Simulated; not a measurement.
Input and output of a self-consistent single point for ZnO (P3m1, 4 atoms in the cell) (unnamed code).

Method: PBE, harder PAW files (source: dft) (plane waves; the unnamed code).

```xyz
4
Lattice="1.6299 -2.8230 0.0000 1.6299 2.8230 0.0000 0.0000 0.0000 5.2256" Properties=species:S:1:pos:R:3 pbc="T T T"
Zn     1.6299    -0.9410     2.6628
Zn     1.6299     0.9410     0.0000
O      1.6299    -0.9410     4.6090
O      1.6299     0.9410     1.9962
```

Reference input (self-consistent single point, DFT, PBE, plane waves, default PAW files): basis.ecutwfc = 30.9 Ry; kpoints.mp_grid.grid = 9 9 5; hamiltonian.xc = pbe; hamiltonian.pseudopotentials = {kind: paw} (the program's default PAW files); scf.occupations.method = fermi_dirac; scf.occupations.width = 0.0015 Ry. This run's input differs from it in these lines:

Input for the unnamed code:
```diff
@@ -12,3 +12,3 @@
 basis:
-  ecutwfc: 30.9 Ry
+  ecutwfc: 82.0 Ry
 kpoints:
@@ -17,3 +17,3 @@
   xc: pbe
-  pseudopotentials: { kind: paw }
+  pseudopotentials: { kind: paw, source: dft }
 scf:
```

The program printed (abridged):

```
SCF iter   1: F=—  HF=-16103.573930 eV  |F-HF|=—  |Δ(HF+E_count)|=         —  Δρ=1.37e-1  dr2=5.15e0  ethr=3.10e-3  ⟨swp⟩=5.1  Hψ=6363  notcnv=0
all-band conjugate gradients solve this SCF's bands
preconditioner: auto → Resta (q_TF=auto, 2.764 Å⁻¹)
SCF iter   2: F=—  HF=-16102.118847 eV  |F-HF|=—  |Δ(HF+E_count)|=    1.46e0  Δρ=3.95e-2  dr2=2.94e-1  ethr=3.10e-3  ⟨swp⟩=3.0  Hψ=3642  notcnv=0  defer=99
   [... lines left out ...]
SCF iter   7: F=—  HF=-16101.895140 eV  |F-HF|=—  |Δ(HF+E_count)|=   2.56e-4  Δρ=5.61e-4  dr2=6.96e-5  ethr=8.56e-7  ⟨swp⟩=2.0  Hψ=2885  notcnv=0  defer=99
SCF iter   8: F=—  HF=-16101.895232 eV  |F-HF|=—  |Δ(HF+E_count)|=   9.26e-5  Δρ=2.59e-4  dr2=1.65e-5  ethr=1.34e-7  ⟨swp⟩=2.0  Hψ=2803  notcnv=0  defer=99
SCF iter   9: F=—  HF=-16101.895234 eV  |F-HF|=—  |Δ(HF+E_count)|=   2.19e-6  Δρ=4.24e-5  dr2=7.72e-7  ethr=3.17e-8  ⟨swp⟩=2.0  Hψ=2550  notcnv=0  defer=99
SCF iter  10: F=-16101.895236 eV  HF=-16101.895236 eV  |F-HF|=2.83e-8  |Δ(HF+E_count)|=   1.96e-6  Δρ=1.44e-5  dr2=8.18e-8  ethr=1.92e-10  ⟨swp⟩=8.3  Hψ=8299  notcnv=0
SCF 1 converged in 10 iterations: F = -16101.895236 eV  dr2 = 8.18e-8
Free energy (F): -16101.895236 eV
Internal energy: -16101.895236 eV  (E = F + TS)
E sigma→0 (E₀):  -16101.895236 eV
Fermi energy:    9.253404 eV
--- Forces (eV/Å), atoms counted from 1 ---
  atom   1  Zn    -0.00000000     0.00000000    -0.56116799
  atom   2  Zn     0.00000000    -0.00000000     0.27926014
  atom   3  O      0.00000000     0.00000000     0.24336496
  atom   4  O      0.00000000     0.00000000     0.03848278
--- Stress (GPa, compression-positive) ---
        2.585169       0.000000       0.000000
        0.000000       2.585169       0.000000
        0.000000       0.000000       5.045281
  P = ⅓ Tr σ = 3.4052 GPa (34.052 kbar)
  The stress holds the Pulay correction. Without it, at fixed plane waves, as pw.x and ABINIT print it: P = 3.3978 GPa
```

The run converged in 10 iterations. Against the reference run the pressure moves little (3.50 to 3.41 GPa), the largest force stays at 0.561 eV/Å and the gap on the mesh goes from 0.783 to 0.798 eV.

The starting cell has typed, rounded lattice constants, without a prior relaxation at this level. Its lattice was rescaled by up to half a per cent. One atom was moved a little off its site on purpose. The unnamed code's pressure includes its estimate of the finite-basis (Pulay) stress.
